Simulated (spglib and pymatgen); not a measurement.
Total pair distribution g(r) of the ideal crystal, all pairs weighted alike, broadened by a Gaussian of σ = 0.08 Å:

(r (Å), g(r)): (2.6, 0.00); (2.7, 0.09); (2.8, 1.09); (2.9, 2.72); (3.0, 1.47); (3.1, 0.86); (3.2, 3.00); (3.3, 3.59); (3.4, 1.26); (3.5, 0.11); (3.6, 0.01); (3.7, 0.09); (3.8, 0.36); (3.9, 0.34); (4.0, 0.52); (4.1, 1.41); (4.2, 2.75); (4.3, 3.15); (4.4, 2.29); (4.5, 2.27); (4.6, 1.52); (4.7, 0.64); (4.8, 0.12); (4.9, 0.01); (5.0, 0.00); (5.1, 0.07); (5.2, 0.66); (5.3, 1.89); (5.4, 2.36); (5.5, 1.22); (5.6, 0.22); (5.7, 0.13); (5.8, 0.36); (5.9, 0.41); (6.0, 0.36)

Problem. To which candidate does the pair distribution belong?
(A) La4Si4I3, C2/m (No. 12), a = 24.6384 Å, b = 4.2799 Å, c = 12.6379 Å, α = γ = 90.00°, β = 97.68°
(B) Ce2Si5Ni3, Ibam (No. 72), a = 9.5646 Å, b = 11.3502 Å, c = 5.7398 Å, α = β = γ = 90.00°
(C) Ce2Si5Ir3, Ibam (No. 72), a = 10.0124 Å, b = 11.5699 Å, c = 5.8964 Å, α = β = γ = 90.00°
(D) Ce3SiI3, I4₁32 (No. 214), a = b = c = 12.3979 Å, α = β = γ = 90.00°

Solution. D, Ce3SiI3, I4₁32 (No. 214), a = b = c = 12.3979 Å, α = β = γ = 90.00°

Other candidates: Ce2Si5Ir3, DFT-relaxed, Materials Project mp-1105703; Ce2Si5Ni3, DFT-relaxed, Materials Project mp-1183797; La4Si4I3, DFT-relaxed, Materials Project mp-582175.

Structure: Materials Project mp-1214037, relaxed with DFT. (spglib and pymatgen; tolerance 0.01 Å.)
